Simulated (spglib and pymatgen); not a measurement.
```cif
data_Na4O8Tb4
_chemical_formula_sum 'Na4 Tb4 O8'
_space_group_name_H-M_alt 'I41/amd :1'
_space_group_IT_number 141
_space_group_name_Hall 'I 4bw 2bw -1bw'
_cell_length_a 4.60710
_cell_length_b 4.60710
_cell_length_c 10.31555
_cell_angle_alpha 90.000
_cell_angle_beta 90.000
_cell_angle_gamma 90.000
loop_
_atom_site_label
_atom_site_type_symbol
_atom_site_symmetry_multiplicity
_atom_site_Wyckoff_symbol
_atom_site_fract_x
_atom_site_fract_y
_atom_site_fract_z
_atom_site_occupancy
Na1 Na 4 a 0.00000 0.00000 0.00000 1
Tb1 Tb 4 b 0.00000 0.00000 0.50000 1
O1 O 8 e 0.00000 0.00000 0.27762 1
```

Question: Decompose the zone-centre vibrations into irreducible representations and say which are IR or Raman active.

Answer: Point group 4/mmm, 8 atoms in the primitive cell, 24 modes. Γ = A1g + 3B1g + 4Eg + 3A2u + B2u + 4Eu. Acoustic: A2u + Eu. IR active: 2A2u + 3Eu. Raman active: A1g + 3B1g + 4Eg. Silent: B2u. (Labels as in phonopy's character tables, standard setting.)

Structure: Materials Project mp-6964, relaxed with DFT. Analysis: spglib and pymatgen, 0.01 Å.
